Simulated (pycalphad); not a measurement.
All values are pycalphad results on the COST 507 light-alloy database (1999) (1 atm), not direct measurements. The database dates from 1999; later assessments differ in places, in temperatures and in the compounds included. Diffusion is slow at the low end, where real alloys seldom reach equilibrium.

## Mg-10.34Al-2.2Cu (at.%): equilibrium cooling sequence

```tsv
T (K)	phases above	phases below
850.8	liquid	hcp + liquid
760.8	hcp + liquid	hcp + LAVES_C36 + liquid
729.7	hcp + LAVES_C36 + liquid	hcp + LAVES_C36 + QPHASE
703.6	hcp + LAVES_C36 + QPHASE	hcp + QPHASE
592.6	hcp + QPHASE	hcp + QPHASE + TAU
462.9	hcp + QPHASE + TAU	hcp + TAU
```

Changes were sought between steps of 25 K, so a narrower field can be missed.

Database names, with the compositions (at.%) that they take in these runs: LAVES_C36: Al 36 Mg 33 Cu 30; QPHASE: Al 44 Mg 37 Cu 19; TAU: Al 48 Mg 40 Cu 11.
